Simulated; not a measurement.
# What each level gives and costs: Ca3ZnSe4 (P1, 8 atoms in the cell)

Cell: a = 6.3818 Å, b = 6.3818 Å, c = 6.3818 Å, α = 90.00°, β = 90.00°, γ = 90.00°.

Program: an electronic-structure code, default PAW files made with PBE; each row names its functional.

Base settings: basis.ecutwfc = 420 eV; kpoints.mp_grid.grid = 2 2 2; hamiltonian.xc = pbe0; hamiltonian.pseudopotentials = {kind: paw} (the program's default PAW files); scf.occupations.method = fixed.

Differences are taken from PBE0, a reference of convenience: it is no measurement, and no ranking of the functionals follows.

Core times come from one kind of shared machine and are given to one figure; runs under 30 s give none.

The starting cell comes from a database of computed structures (which also holds hypothetical and non-ambient phases and stackings), without a prior relaxation at this level. Its atoms were displaced at random from the sites of space group no. 215. The program's pressure includes its estimate of the finite-basis (Pulay) stress.

```
level   gap on the mesh less reference (eV)  pressure less reference (GPa)  largest difference in the force on any atom (eV/Å)  core time / reference (rough)
------  -----------------------------------  -----------------------------  --------------------------------------------------  -----------------------------
PBEsol                               -1.748                          -1.19                                               0.060                              –
HSE06                                -0.679                           0.06                                               0.011                              1
PBE0                                  0.000                           0.00                                               0.000                              1
```

PBEsol ran in under 30 s, against roughly 200 s for PBE0.

Keys are those of the program.
